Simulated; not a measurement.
# Knight shifts in TaRh3

Aim: the contact shift that conduction electrons give to the nuclei of TaRh3, and how far it is converged.

Calculated with an electronic-structure code; DFT, PBE, plane-wave PAW, default files (PAW set soft_2), collinear spin, scalar-relativistic.

**1. Starting point**

Symmetry: Pm-3m, No. 221, cubic system. Conventional cell: a = 3.860 Å, b = 3.860 Å, c = 3.860 Å, α = 90.00°, β = 90.00°, γ = 90.00°. Ta has 12 Rh at 2.73 Å nearest. Nearest to Rh lie 8 Rh at 2.73 Å and 4 Ta at 2.73 Å. Farther neighbours are not listed.

The cell is an entry of the Crystallography Open Database; it need not be the form that is stable at ambient conditions.

**2. The crystal in a Zeeman field**

A field acting on the spins alone polarises the electrons at the Fermi level, and through exchange the cores. The spin density that this leaves at a nucleus gives the contact field (2μ₀/3) μB ρ_s, and its ratio to B is the isotropic contact shift K; the spin-dipolar anisotropy is not included. The field, 200 T, is far above laboratory fields so that the moment stands clear of numerical noise; it splits the spins by 23 meV, against a smearing of 100 meV. The net moment comes from states near the Fermi level, so the mesh must be dense.

input.yaml

```yaml
crystal:
  lattice:
    - [3.86, 0.0, 0.0]
    - [0.0, 3.86, 0.0]
    - [0.0, 0.0, 3.86]
  atoms:
    - { symbol: Ta, position: [0.0, 0.0, 0.0] }
    - { symbol: Rh, position: [0.5, 0.5, 0.0] }
    - { symbol: Rh, position: [0.5, 0.0, 0.5] }
    - { symbol: Rh, position: [0.0, 0.5, 0.5] }
kpoints:
  mp_grid: { grid: [11, 11, 11] }
scf:
  lower_state_search: "off"
  occupations: { method: fermi_dirac, width: 0.1 }
  convergence: { dr2_threshold: 1.0e-10 }
hamiltonian:
  xc: pbe
output:
  efg: { contact_densities: true, quadrupole_moments_barn: { Ta: 3.17 } }
  forces: false
  dos: { de: 0.02 }
  write_density: true
  write_potential: true
  elf: true
  volumetric_format: npy
magnetization:
  spin_polarized: true
  magnetic_field: 200
```

Started as:

```sh
$ dft run input.yaml --threads 4 --pin off --max-ram 8192MiB --backend cpu --events-out ev --progress --plain --runs-dir out
```

Numbers of over 12 decimals in the logs are rounded to 6 here.

The program printed:

```text
[a pick of lines, long numbers rounded; other set-up, energy and force rows are left out]
Functional definition: PBE
Basis set: ecut = 420 eV, 1141 PW (Γ)
Symmetry: 48 space group operations
k-points: 56 of 1331
SCF iter   1: F=—  HF=-29149.569788 eV  |F-HF|=—  |Δ(HF+E_count)|=         —  Δρ=1.14e-1 (↑1.14e-1 ↓1.14e-1)  dr2=4.98e1  dr2_m=2.03e-4  M=0.044 μB ∫|m|=0.044 μB  β_m=1.00  ethr=3.10e-3  ⟨swp⟩=5.7  Hψ=16753  notcnv=0
preconditioner: auto → Kerker (q_TF=auto, 2.777 Å⁻¹)  [metal: Δε(μ)=0.009 eV  Ē_g=7.461 eV  σ=0.100 eV  W_gap=0.02  n_scr=18 (ndim 8)  ℏωp=27.7 eV  f_vac=0.000  D(μ)=3.78/eV (n_scr^D=32)]
SCF iter   2: F=—  HF=-29143.892348 eV  |F-HF|=—  |Δ(HF+E_count)|=    5.68e0  Δρ=3.68e-2 (↑3.68e-2 ↓3.67e-2)  dr2=3.19e0  dr2_m=3.62e-5  M=0.027 μB ∫|m|=0.027 μB  β_m=0.30  ethr=3.10e-3  ⟨swp⟩=3.0  Hψ=10079  notcnv=0  defer=88
SCF iter   3: F=—  HF=-29139.161463 eV  |F-HF|=—  |Δ(HF+E_count)|=    4.73e0  Δρ=7.72e-2 (↑6.08e-2 ↓7.72e-2)  dr2=1.31e0  dr2_m=2.34e0  M=4.672 μB ∫|m|=4.672 μB  ethr=3.10e-3  ⟨swp⟩=2.1  Hψ=6693  notcnv=0  defer=112
SCF iter   4: F=—  HF=-29142.684793 eV  |F-HF|=—  |Δ(HF+E_count)|=         —  Δρ=5.50e-2 (↑5.50e-2 ↓4.69e-2)  dr2=3.32e-1  dr2_m=1.25e0  M=0.983 μB ∫|m|=1.004 μB  β_m=0.30  ethr=2.04e-3  ⟨swp⟩=1.2  Hψ=4901  notcnv=0  defer=103
SCF iter   5: F=—  HF=-29142.960665 eV  |F-HF|=—  |Δ(HF+E_count)|=   2.76e-1  Δρ=4.20e-2 (↑4.20e-2 ↓3.75e-2)  dr2=1.90e-1  dr2_m=7.55e-1  M=0.758 μB ∫|m|=0.782 μB  β_m=0.30  ethr=5.19e-4  ⟨swp⟩=1.2  Hψ=4600  notcnv=0  defer=127
SCF iter   6: F=—  HF=-29143.129115 eV  |F-HF|=—  |Δ(HF+E_count)|=   1.68e-1  Δρ=3.08e-2 (↑2.76e-2 ↓3.08e-2)  dr2=1.69e-2  dr2_m=4.45e-1  M=0.602 μB ∫|m|=0.630 μB  β_m=0.30  ethr=2.97e-4  ⟨swp⟩=2.7  Hψ=9309  notcnv=0  defer=127
SCF iter   7: F=—  HF=-29143.222367 eV  |F-HF|=—  |Δ(HF+E_count)|=   9.33e-2  Δρ=2.31e-2 (↑2.31e-2 ↓2.26e-2)  dr2=4.16e-3  dr2_m=2.74e-1  M=0.466 μB ∫|m|=0.500 μB  β_m=0.30  ethr=2.64e-5  ⟨swp⟩=2.1  Hψ=7184  notcnv=0  defer=124
SCF iter   8: F=—  HF=-29143.278811 eV  |F-HF|=—  |Δ(HF+E_count)|=   5.64e-2  Δρ=1.80e-2 (↑1.76e-2 ↓1.80e-2)  dr2=1.27e-3  dr2_m=1.66e-1  M=0.370 μB ∫|m|=0.409 μB  β_m=0.30  ethr=6.49e-6  ⟨swp⟩=1.7  Hψ=5947  notcnv=0  defer=124
SCF iter   9: F=—  HF=-29143.312309 eV  |F-HF|=—  |Δ(HF+E_count)|=   3.35e-2  Δρ=1.40e-2 (↑1.38e-2 ↓1.40e-2)  dr2=7.74e-4  dr2_m=1.02e-1  M=0.296 μB ∫|m|=0.340 μB  β_m=0.61  ethr=1.99e-6  ⟨swp⟩=2.1  Hψ=7208  notcnv=0  defer=124
SCF iter  10: F=—  HF=-29143.362478 eV  |F-HF|=—  |Δ(HF+E_count)|=   5.02e-2  Δρ=1.59e-3 (↑1.44e-3 ↓1.59e-3)  dr2=6.64e-5  dr2_m=1.21e-3  M=0.059 μB ∫|m|=0.103 μB  β_m=0.82  ethr=1.21e-6  ⟨swp⟩=2.2  Hψ=8289  notcnv=0  defer=124
SCF iter  11: F=—  HF=-29143.363275 eV  |F-HF|=—  |Δ(HF+E_count)|=   7.96e-4  Δρ=5.71e-4 (↑5.71e-4 ↓3.53e-4)  dr2=6.94e-5  dr2_m=1.10e-4  M=0.040 μB ∫|m|=0.056 μB  β_m=0.91  ethr=1.04e-7  ⟨swp⟩=2.1  Hψ=8176  notcnv=0  defer=124
SCF iter  12: F=—  HF=-29143.363369 eV  |F-HF|=—  |Δ(HF+E_count)|=         —  Δρ=5.85e-4 (↑5.85e-4 ↓3.06e-4)  dr2=1.37e-4  dr2_m=9.41e-5  M=0.026 μB ∫|m|=0.026 μB  β_m=0.91  ethr=1.04e-7  ⟨swp⟩=5.6  Hψ=12722  notcnv=0  defer=69
SCF iter  13: F=—  HF=-29143.363410 eV  |F-HF|=—  |Δ(HF+E_count)|=   4.10e-5  Δρ=3.53e-4 (↑1.21e-4 ↓3.53e-4)  dr2=1.58e-4  dr2_m=1.36e-5  M=0.031 μB ∫|m|=0.031 μB  β_m=0.86  ethr=1.04e-7  ⟨swp⟩=2.0  Hψ=8559  notcnv=0  defer=69
SCF iter  14: F=—  HF=-29143.363400 eV  |F-HF|=—  |Δ(HF+E_count)|=   9.87e-6  Δρ=1.87e-4 (↑1.87e-4 ↓5.68e-5)  dr2=2.99e-5  dr2_m=5.61e-6  M=0.032 μB ∫|m|=0.032 μB  β_m=0.87  ethr=1.04e-7  ⟨swp⟩=2.1  Hψ=6666  notcnv=0  defer=69
SCF iter  15: F=—  HF=-29143.363395 eV  |F-HF|=—  |Δ(HF+E_count)|=   4.66e-6  Δρ=8.55e-5 (↑8.55e-5 ↓2.86e-5)  dr2=5.22e-6  dr2_m=1.35e-6  M=0.033 μB ∫|m|=0.033 μB  β_m=0.94  ethr=4.67e-8  ⟨swp⟩=1.0  Hψ=4562  notcnv=0  defer=69
SCF iter  16: F=—  HF=-29143.363397 eV  |F-HF|=—  |Δ(HF+E_count)|=   2.25e-6  Δρ=1.85e-5 (↑1.85e-5 ↓6.06e-6)  dr2=2.35e-7  dr2_m=6.50e-8  M=0.034 μB ∫|m|=0.034 μB  β_m=0.97  ethr=8.15e-9  ⟨swp⟩=1.7  Hψ=5286  notcnv=0  defer=69
SCF iter  17: F=—  HF=-29143.363397 eV  |F-HF|=—  |Δ(HF+E_count)|=   7.99e-9  Δρ=1.80e-6 (↑1.80e-6 ↓5.91e-7)  dr2=2.11e-9  dr2_m=6.29e-10  M=0.034 μB ∫|m|=0.034 μB  β_m=0.94  ethr=3.67e-10  ⟨swp⟩=1.5  Hψ=5297  notcnv=0  defer=69
SCF iter  18: F=-29143.363397 eV  HF=-29143.363397 eV  |F-HF|=7.28e-12  |Δ(HF+E_count)|=  5.28e-10  Δρ=1.52e-7 (↑1.52e-7 ↓7.43e-8)  dr2=9.24e-12  dr2_m=5.19e-12  M=0.034 μB ∫|m|=0.034 μB  β_m=0.97  ethr=1.00e-12  ⟨swp⟩=5.7  Hψ=16061  notcnv=0
SCF iter  19: F=-29143.363397 eV  HF=-29143.363397 eV  |F-HF|=0.00e0  |Δ(HF+E_count)|=  3.64e-12  Δρ=5.12e-8 (↑5.12e-8 ↓1.54e-8)  dr2=1.48e-12  dr2_m=4.58e-13  M=0.034 μB ∫|m|=0.034 μB  ethr=1.00e-12  ⟨swp⟩=1.0  Hψ=9722  notcnv=0
SCF converged after 19 iterations
Magnetization: 0.0340 μB (32.0170 up, 31.9830 down)
Absolute magnetization: 0.0341 μB (∫|ρ↑−ρ↓|, with the PAW one-centre terms)
Per-site moments (μB) at R_I (Å): [(0.000506587, 1.125891), (0.010276, 1.125891), (0.010276, 1.125891), (0.010276, 1.125891)]
Free energy (F): -29143.363397 eV
Fermi energy:    22.142663 eV
--- PAW observables at the nuclei: V_zz in 10²¹ V/m², potentials from the cell's mean, atoms counted from 1 ---
  atom   1  Ta V_zz =    +0.000000   η = 0.0000   by run symmetry: forbidden   C_q = +0.0000 MHz
            electrostatic potential = -14501.099272 V   contact ρ = 8154601.135544 e/Å³   contact ρ_s (e/Å³): all electrons +0.078713, valence +0.078673
  atom   2  Rh V_zz =    -3.301401   η = 0.0000   by run symmetry: allowed
            electrostatic potential = -7031.033686 V   contact ρ = 789895.145018 e/Å³   contact ρ_s (e/Å³): all electrons -0.014063, valence +0.005026
  atom   3  Rh V_zz =    -3.301401   η = 0.0000   by run symmetry: allowed
            electrostatic potential = -7031.033686 V   contact ρ = 789895.145018 e/Å³   contact ρ_s (e/Å³): all electrons -0.014063, valence +0.005026
  atom   4  Rh V_zz =    -3.301401   η = 0.0000   by run symmetry: allowed
            electrostatic potential = -7031.033686 V   contact ρ = 789895.145018 e/Å³   contact ρ_s (e/Å³): all electrons -0.014063, valence +0.005026
--- Band table (eV; the first three rows and the last of 112) ---
  k-point 0 ↑: bands = ["-56.4783", "-56.3839", "-56.3839", "-46.1967", "-24.5489", "-24.5489", "-24.5489", "-24.3167", "-24.3167", "-24.3167", "-24.0972", "-24.0972", "-24.0972", "-12.6619", "-12.6619", "-12.6619", "13.8770", "15.9318", "15.9318", "16.2528", "16.5406", "16.5406", "16.5406", "19.5461", "19.5461", "19.5461", "21.5802", "21.5802", "22.5706", "23.1035", "23.1035", "23.1035", "25.2858", "25.2858", "25.4666", "25.4666", "25.4666", "26.6512", "26.6512", "26.6512", "34.1885", "34.1885"]
  k-point 1 ↑: bands = ["-56.4766", "-56.3855", "-56.3838", "-46.1968", "-24.5438", "-24.5438", "-24.5408", "-24.3183", "-24.3183", "-24.3173", "-24.1058", "-24.1008", "-24.1008", "-12.6670", "-12.6631", "-12.6631", "13.9946", "16.0062", "16.0178", "16.3224", "16.5889", "16.6177", "16.6177", "19.4699", "19.5982", "19.5982", "21.4961", "21.5965", "22.4842", "22.7484", "22.7484", "23.1037", "24.6973", "25.1835", "25.1835", "25.1896", "25.5434", "26.6358", "27.1555", "27.1555", "33.8530", "34.3570"]
  k-point 2 ↑: bands = ["-56.4717", "-56.3904", "-56.3838", "-46.1969", "-24.5291", "-24.5291", "-24.5173", "-24.3232", "-24.3232", "-24.3189", "-24.1306", "-24.1105", "-24.1105", "-12.6809", "-12.6662", "-12.6662", "14.3369", "16.2094", "16.2654", "16.5252", "16.7318", "16.8469", "16.8469", "19.2532", "19.7464", "19.7464", "21.2577", "21.6364", "21.9597", "21.9597", "22.2301", "23.1045", "23.6410", "24.6215", "24.6215", "24.9407", "25.2742", "26.5967", "28.1793", "28.1793", "33.2888", "34.4247"]
  k-point 55 ↓: bands = ["-56.3849", "-56.3830", "-56.3830", "-46.1725", "-24.5808", "-24.5200", "-24.5199", "-24.5199", "-24.1425", "-24.1425", "-24.1412", "-24.0457", "-24.0457", "-12.6609", "-12.6588", "-12.6588", "16.0310", "16.3568", "16.3891", "16.3891", "19.0589", "19.0589", "19.1394", "19.5454", "19.6483", "19.6483", "19.8998", "19.8998", "22.1328", "22.1328", "22.4926", "22.7026", "22.7850", "23.4053", "23.4053", "24.9222", "24.9222", "25.3354", "25.9192", "25.9192", "30.8826", "32.5742"]
```

It took 8.2 s on 4 threads of Arm Neoverse V2, shared host; peak memory 0.56 GiB; 29 s of CPU time.

The moment is 0.0340 μB a cell, a spin susceptibility of 23.7 × 10⁻⁶ emu per mole of atoms. With 7.769 T for 1 e/Å³:

| site | nucleus | contact shift (ppm) | from valence states | rest (mostly cores) |
| --- | --- | --- | --- | --- |
| Ta | 181Ta | 3060 | 3060 | 1.6 |
| Rh | 103Rh | -546 | 195 | -742 |

The split depends on the files: semicore shells that they treat as valence count in the first part.

**3. Is the response linear?**

The shift is a ratio that holds only while the moment grows in step with the field, so the field is doubled.

Changes to input.yaml since step 2:

```diff
@@ -21,9 +21,4 @@
   forces: false
-  dos: { de: 0.02 }
-  write_density: true
-  write_potential: true
-  elf: true
-  volumetric_format: npy
 magnetization:
   spin_polarized: true
-  magnetic_field: 200
+  magnetic_field: 400
```

The program printed:

```text
[a pick of lines, long numbers rounded; other set-up, energy and force rows are left out]
[...]
Basis set: ecut = 420 eV, 1141 PW (Γ)
[... 1 set-up line left out ...]
k-points: 56 of 1331
[...]
SCF converged after 20 iterations
Magnetization: 0.0681 μB (32.0340 up, 31.9660 down)
Absolute magnetization: 0.0683 μB (∫|ρ↑−ρ↓|, with the PAW one-centre terms)
Per-site moments (μB) at R_I (Å): [(0.00100842, 1.125891), (0.020569, 1.125891), (0.020569, 1.125891), (0.020569, 1.125891)]
Free energy (F): -29143.363988 eV
Fermi energy:    22.142650 eV
[...]
atom   1  Ta V_zz =    -0.000000   η = 0.0000   by run symmetry: forbidden   C_q = -0.0000 MHz
[...]
atom   2  Rh V_zz =    -3.301057   η = 0.0000   by run symmetry: allowed
[...]
atom   3  Rh V_zz =    -3.301057   η = 0.0000   by run symmetry: allowed
[...]
atom   4  Rh V_zz =    -3.301057   η = 0.0000   by run symmetry: allowed
[...]
```

The job ended after 7.8 s (4 threads; peak memory 0.54 GiB; 28 s of CPU time).

The moment goes from 0.0340 to 0.0681 μB, a factor of 2.00, and the shift of Ta from 3060 to 3050 ppm. The response is linear on all sites, to 3 % of the larger of shift and valence part or 3 ppm; the largest move is -3 ppm, on Ta.

**4. Other settings**

Each row names what differs in the settings from the first run, the PAW files staying the same unless named (PBE, default files (PAW set soft_2), mesh 11×11×11, fermi dirac smearing of 0.1 eV, cutoff 420 eV, 200 T). Shifts in ppm; times on 4 threads of Arm Neoverse V2, shared host.

| run | time | χ_s (10⁻⁶ emu/mol) | Ta | Rh |
| --- | --- | --- | --- | --- |
| first run | 8.2 s | 23.7 | 3060 | -546 |
| fermi dirac 0.15 eV | 6.9 s | 25.7 | 2810 | -695 |
| 100 T | 6.7 s | 23.7 | 3060 | -546 |
| volume × 1.040 | 6.9 s | 26.2 | 3060 | -697 |

**5. What came out**

| Quantity | Value |
| --- | --- |
| 181Ta contact shift | 3060 ppm |
| 103Rh contact shift | -546 ppm |
| spin susceptibility | 23.7 × 10⁻⁶ emu per mole of atoms |

**Reading.** The spin part of the Knight shift is 3060 ppm on Ta and -546 ppm on Rh in the first run. For its size, with shifts under 60 ppm counted as 60, Rh moves most with the settings. Widening the smearing to 0.15 eV changes the shift of Rh by -149 ppm. No row of the table has a finer mesh on this cell, so the value may still hold a sampling error. Over the rows of this table on the first cell the shift spans 2810 to 3060 ppm on Ta and -695 to -546 ppm on Rh. On Rh the cores give a negative part that outweighs the valence part, as is usual where d states carry the induced moment. 1 further run of this session (failed, refused or on trial settings) is not shown. The orbital shift is left out; on d- and f-block metals such as Ta and Rh it can be large. Spin-orbit coupling is missing.

[Logs are printed without paths, hosts, clocks, repeated set-up lines and the standing remarks that a program may print on its own settings, such as how far it seeks lower states.]

[Hosts, paths, dates, database ids (printed as entryN), source tags and the programs' standing remarks are cut or masked in the printed files.]
